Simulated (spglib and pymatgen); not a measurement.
**KTcO3: a form to analyse**

This cell was written in a non-standard basis with a shifted origin.

```
CELL_PARAMETERS angstrom
      3.12451    -3.82269     2.37537
     -4.63287    -0.81298     4.78565
     -0.68597    -3.29904     1.91174
ATOMIC_POSITIONS crystal
  K  0.29320 0.81767 0.24500
  O  0.79320 0.31767 0.74500
  O  0.79320 0.81767 0.24500
  O  0.29320 0.31767 0.74500
  Tc 0.29320 0.31767 0.24500
```

Q: Reduce this cell to its standard setting and name the space group.

A: Cubic, point group m-3m, Pearson symbol cP5, cubic perovskite structure; the primitive cell holds 5 atoms. Sites, in one of the equivalent choices of origin:

Space group Pm-3m (No. 221); a = b = c = 3.8741 Å, α = β = γ = 90.00°

| atom | site | symmetry | x | y | z |
|---|---|---|---|---|---|
| K | 1a | m-3m | 0.0000 | 0.0000 | 0.0000 |
| Tc | 1b | m-3m | 0.5000 | 0.5000 | 0.5000 |
| O | 3c | 4/mm.m | 0.0000 | 0.5000 | 0.5000 |

Coordinates from mp-973267 of the Materials Project (computed, not measured). Analysis: spglib and pymatgen, 0.01 Å.
